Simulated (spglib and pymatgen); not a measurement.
This cell was written in a non-standard basis with a shifted origin.

```yaml
crystal:
  lattice:
    - [-7.00078, 3.69273, -1.46033]
    - [2.19001, 5.29025, -2.76686]
    - [3.06359, 0.43922, -2.55316]
  atoms:
    - { symbol: Mg, position: [0.83120, 0.04441, 0.92464] }
    - { symbol: Mg, position: [0.33120, 0.54441, 0.42464] }
    - { symbol: Mg, position: [0.83120, 0.54441, 0.92464] }
    - { symbol: Tm, position: [0.33120, 0.04441, 0.42464] }
```

Task: Find the space group, the conventional cell and the occupied Wyckoff positions.

Result: Tetragonal, point group 4/mmm, Pearson symbol tP4; the primitive cell holds 4 atoms. Sites, in one of the equivalent choices of origin:

Space group P4/mmm (No. 123); a = 4.934 Å, b = 4.934 Å, c = 4.012 Å, α = 90.00°, β = 90.00°, γ = 90.00°

```json
[
 {"atom": "Tm", "site": "1c", "symmetry": "4/mmm", "x": "0.5000", "y": "0.5000", "z": "0.0000"},
 {"atom": "Mg", "site": "1a", "symmetry": "4/mmm", "x": "0.0000", "y": "0.0000", "z": "0.0000"},
 {"atom": "Mg", "site": "2e", "symmetry": "mmm.", "x": "0.0000", "y": "0.5000", "z": "0.5000"}
]
```

Coordinates from mp-1187597 of the Materials Project (computed, not measured). Analysis: spglib and pymatgen, 0.01 Å.
